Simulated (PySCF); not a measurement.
Gas-phase reaction: SbCl5 = Sb + 5 Cl

Computed with PySCF (xtb for GFN2) and rigid-rotor harmonic-oscillator thermochemistry at 1 bar. † marks an energy on the PBE0/def2-TZVP geometry and frequencies; other levels use their own. MP2 and CCSD(T) freeze the core. Open shells (unrestricted): Sb (multiplicity 4), Cl (multiplicity 2, electronic degeneracy 6); the rest are closed-shell singlets. GFN2 has no spin-polarisation term. Spin-orbit splitting is ignored; it lowers the true energy and changes the entropy of Cl. B3LYP is the form with VWN-RPA correlation. Sb: scalar-relativistic def2 core potential, no spin-orbit coupling. MP2 isn't extrapolated to the basis-set limit; its ΔH°(298 K) is 1096.7 kJ in def2-SVP and 1269.3 kJ in def2-TZVPP. CCSD(T) isn't extrapolated to the basis-set limit. The harmonic model lacks anharmonicity and excited electronic states, which grow with temperature; levels with a mode under 35 cm⁻¹ are left out. Soft modes under 120 cm⁻¹ make the harmonic entropy rough for SbCl5.

ΔH° and ΔS° at 298 K: B3LYP/def2-TZVP† 1192 kJ, 616 J/K; CCSD(T)/def2-SVP† 1029 kJ, 616 J/K; GFN2-xTB 1420 kJ, 589 J/K; HF/def2-TZVP† 689 kJ, 616 J/K; MP2/def2-SVP† 1097 kJ, 616 J/K.

Problem. With the heat capacities included, give log10 K (1 bar) at 600, 800, 1200, 1600, 2000 K from B3LYP/def2-TZVP†, CCSD(T)/def2-SVP†, GFN2-xTB, HF/def2-TZVP†, MP2/def2-SVP†.

Solution. 
```json
[
 {"T (K)": "600", "B3LYP/def2-TZVP†": "-71.6", "CCSD(T)/def2-SVP†": "-57.4", "GFN2-xTB": "-92.9", "HF/def2-TZVP†": "-27.8", "MP2/def2-SVP†": "-63.3"},
 {"T (K)": "800", "B3LYP/def2-TZVP†": "-45.7", "CCSD(T)/def2-SVP†": "-35.0", "GFN2-xTB": "-62.0", "HF/def2-TZVP†": "-12.8", "MP2/def2-SVP†": "-39.4"},
 {"T (K)": "1200", "B3LYP/def2-TZVP†": "-19.8", "CCSD(T)/def2-SVP†": "-12.7", "GFN2-xTB": "-31.2", "HF/def2-TZVP†": "2.1", "MP2/def2-SVP†": "-15.6"},
 {"T (K)": "1600", "B3LYP/def2-TZVP†": "-6.9", "CCSD(T)/def2-SVP†": "-1.5", "GFN2-xTB": "-15.8", "HF/def2-TZVP†": "9.5", "MP2/def2-SVP†": "-3.8"},
 {"T (K)": "2000", "B3LYP/def2-TZVP†": "0.8", "CCSD(T)/def2-SVP†": "5.1", "GFN2-xTB": "-6.6", "HF/def2-TZVP†": "14.0", "MP2/def2-SVP†": "3.3"}
]
```
